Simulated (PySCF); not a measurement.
Gas-phase reaction: TiCl4 + 4 C2F5 ⇌ TiF4 + 4 Cl + 4 C2F4

Computed with PySCF and rigid-rotor harmonic-oscillator thermochemistry at 1 bar. † marks an energy on the PBE0/def2-TZVP geometry and frequencies; other levels use their own. CCSD(T) freezes the core. 6-31G* has spherical d functions here. Open shells (unrestricted): C2F5 (multiplicity 2), Cl (multiplicity 2, electronic degeneracy 6); the rest are closed-shell singlets. Spin-orbit splitting is ignored; it lowers the true energy and changes the entropy of Cl. B3LYP is the form with VWN-RPA correlation. C2F5: computed as isolated molecules; such fragments, hydroxides, amides, oligomers or adducts are transient or little studied in the gas. CCSD(T) isn't extrapolated to the basis-set limit. The harmonic model lacks anharmonicity and excited electronic states, which grow with temperature; levels with a mode under 35 cm⁻¹ are left out. Internal rotation in C2F5 is treated as a harmonic vibration of one conformer, which makes the entropy rough. Soft modes under 120 cm⁻¹ make the harmonic entropy rough for TiCl4. Warning, large T1 diagnostic: TiCl4, TiF4 (CCSD(T)/def2-SVP†).

ΔH° and ΔS° at 298 K: B3LYP/6-31G* 529 kJ, 452 J/K; CCSD(T)/def2-SVP† 557 kJ, 458 J/K; PBE/def2-SVP 657 kJ, 455 J/K; PBE0/def2-SVP† 693 kJ, 458 J/K.

Problem. With the heat capacities included, give log10 K (1 bar) at 500, 1000, 1200, 1400, 2500 K from B3LYP/6-31G*, CCSD(T)/def2-SVP†, PBE/def2-SVP, PBE0/def2-SVP†.

Solution. 
| T (K) | B3LYP/6-31G* | CCSD(T)/def2-SVP† | PBE/def2-SVP | PBE0/def2-SVP† |
|---|---|---|---|---|
| 500 | -31.6 | -34.2 | -44.8 | -48.4 |
| 1000 | -4.0 | -5.1 | -10.5 | -12.2 |
| 1200 | 0.5 | -0.4 | -4.9 | -6.3 |
| 1400 | 3.8 | 3.0 | -0.9 | -2.0 |
| 2500 | 12.1 | 11.9 | 9.6 | 9.0 |
